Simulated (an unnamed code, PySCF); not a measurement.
Spin states of H2Ti (SMILES [TiH2]), each relaxed with B3LYP-D3(BJ)/def2-TZVP.
State 1 (charge 0, multiplicity 3):
```csv
atom,x (Å),y (Å),z (Å)
Ti,0.3106,0.0893,0.4383
H,0.0658,-1.5374,-0.1783
H,-0.4096,1.4955,-0.3304
```
State 2 (charge 0, multiplicity 1):
```tsv
atom	x (Å)	y (Å)	z (Å)
Ti	0.3494	0.0980	0.4939
H	0.0274	-1.4214	-0.2125
H	-0.4099	1.3708	-0.3518
```

Singlets are restricted, other states unrestricted; no spin–orbit coupling, no relativity up to Kr; see below for the cores. The largest T1 diagnostic is 0.116.

Correlated levels freeze the inner cores; with def2 sets outer-core shells near the valence are correlated too.

The values were computed with the unnamed code (Gaussian basis) for Hartree–Fock, density functionals and correlated methods; PySCF for the dispersion terms. Values without a source in brackets are computed.

```csv
level,energy of the multiplicity-1 state less that of the multiplicity-3 state (eV)
PBE/def2-TZVPP,1.136
BLYP-D3(BJ)/def2-TZVPP,1.022
r2SCAN-D4/def2-TZVPP,1.458
B97M-V/def2-TZVPP,1.301
B3LYP-D3(BJ)/def2-TZVPP,1.181
BHLYP/def2-TZVPP,1.472
wB97M-V/def2-TZVPP,?
B2PLYP/def2-TZVPP,1.163
CCSD(T)/def2-TZVPP,1.325
```

Complete the blanks.


- wB97M-V/def2-TZVPP, energy of the multiplicity-1 state less that of the multiplicity-3 state (eV): 1.046

Doubts at one or more of the structures used: a restricted determinant that unrestricted orbitals would lower (B2PLYP/def2-TZVPP, CCSD(T)/def2-TZVPP); T1 above 0.05 (CCSD(T)/def2-TZVPP).

The unnamed code is a program for electronic structure.
